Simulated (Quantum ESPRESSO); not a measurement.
Field gradients of Cs₂KScI₆ from a PBE PAW density (pw.x of a modified build of Quantum ESPRESSO, JTH datasets) with the all-electron reconstruction of Petrilli and co-workers, 20 Ha, k-mesh 3×3×3 through Γ:

```yaml
crystal:
  lattice:
    - [0.00000, 6.29380, 6.29380]
    - [6.29380, 0.00000, 6.29380]
    - [6.29380, 6.29380, 0.00000]
  atoms:
    - { symbol: K, position: [0.50000, 0.50000, 0.50000] }
    - { symbol: Cs, position: [0.75000, 0.75000, 0.75000] }
    - { symbol: Cs, position: [0.25000, 0.25000, 0.25000] }
    - { symbol: Sc, position: [0.00000, 0.00000, 0.00000] }
    - { symbol: I, position: [0.76997, 0.23003, 0.23003] }
    - { symbol: I, position: [0.23003, 0.76997, 0.76997] }
    - { symbol: I, position: [0.23003, 0.76997, 0.23003] }
    - { symbol: I, position: [0.76997, 0.23003, 0.76997] }
    - { symbol: I, position: [0.23003, 0.23003, 0.76997] }
    - { symbol: I, position: [0.76997, 0.76997, 0.23003] }
```
The geometry is a computed Materials Project entry, not a measured one. It is Cs2KScI6 in Fm-3m; whether this form has been observed was not checked. Stability against distortions was not tested. The run has no spin polarisation.

Vzz is the sum of three terms, each taken along its main axis: the smooth valence density, the ions (nucleus and frozen core) with the augmentation charges of all other spheres, and the all-electron minus smooth density in the atom's own sphere. The split hangs on the datasets.  Cores are frozen. I had no test against all-electron runs. Spin–orbit coupling is left out, a limit on I.

```csv
site,smooth valence density,ions and other spheres,own sphere,Vzz (a.u.)
"I (atoms 5, 6, 7, 8, 9, 10)",-0.120,0.141,(withheld),(withheld)
```

Question: Fill in the missing entries.

Answer: 
- I (atoms 5, 6, 7, 8, 9, 10), own sphere: 2.058
- I (atoms 5, 6, 7, 8, 9, 10), Vzz (a.u.): 2.080
